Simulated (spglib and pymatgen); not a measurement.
**In6Se7: a form to analyse**

```cif
data_In12Se14
_chemical_formula_sum 'In12 Se14'
_space_group_name_H-M_alt 'P21'
_space_group_IT_number 4
_space_group_name_Hall 'P 2yb'
_cell_length_a 9.61999
_cell_length_b 4.13433
_cell_length_c 18.02767
_cell_angle_alpha 90.000
_cell_angle_beta 100.911
_cell_angle_gamma 90.000
loop_
_atom_site_label
_atom_site_type_symbol
_atom_site_symmetry_multiplicity
_atom_site_Wyckoff_symbol
_atom_site_fract_x
_atom_site_fract_y
_atom_site_fract_z
_atom_site_occupancy
In1 In 2 a 0.47365 0.74334 0.27200 1
In2 In 2 a 0.67170 0.24856 0.53376 1
In3 In 2 a 0.01566 0.75298 0.60397 1
In4 In 2 a 0.35267 0.25471 0.04696 1
In5 In 2 a 0.06878 0.75422 0.12423 1
In6 In 2 a 0.18076 0.25499 0.81307 1
Se1 Se 2 a 0.75929 0.25409 0.27313 1
Se2 Se 2 a 0.24616 0.25364 0.17963 1
Se3 Se 2 a 0.47014 0.24653 0.40735 1
Se4 Se 2 a 0.55610 0.75568 0.09186 1
Se5 Se 2 a 0.12090 0.75122 0.34190 1
Se6 Se 2 a 0.83582 0.25313 0.00617 1
Se7 Se 2 a 0.16914 0.24181 0.53199 1
```

Task: Which lines does a powder of this crystal give with Cu Kα radiation (λ = 1.54184 Å)?

Result: Simulated powder pattern, Cu Kα, λ = 1.54184 Å (kinematic, ideal powder, no thermal factors, no anomalous dispersion; the 30 strongest lines at most, above 1 %, up to 2θ = 90°):

```csv
2θ (°),I/Imax (%),hkl
9.99,17,(002)
19.18,23,(103)
22.08,13,(011)
23.75,13,(012)
23.76,20,(104)
28.50,42,(-2 0 5)+(-2 1 1)
28.96,34,(113)
29.77,64,(211)
30.17,39,(204)
30.78,100,(-2 1 3)
31.65,44,(212)
32.60,29,(-2 0 6)
33.07,77,(-2 1 4)
35.43,15,(-3 1 1)
36.02,24,(115)
37.45,41,(016)
41.40,23,(402)+(-1 1 7)
43.74,23,(-3 1 6)+(108)
43.79,74,(020)
44.17,13,(410)
44.57,18,(117)
45.35,14,(411)
45.60,30,(-4 1 4)
45.90,17,(-1 1 8)
46.55,32,(018)+(023)
47.44,17,(-4 0 7)+(-4 1 5)
49.39,22,(413)
54.10,15,(224)
61.84,13,(422)
76.52,14,(-6 1 10)
```

Structure: Materials Project mp-567596, relaxed with DFT. (spglib and pymatgen; tolerance 0.01 Å.)
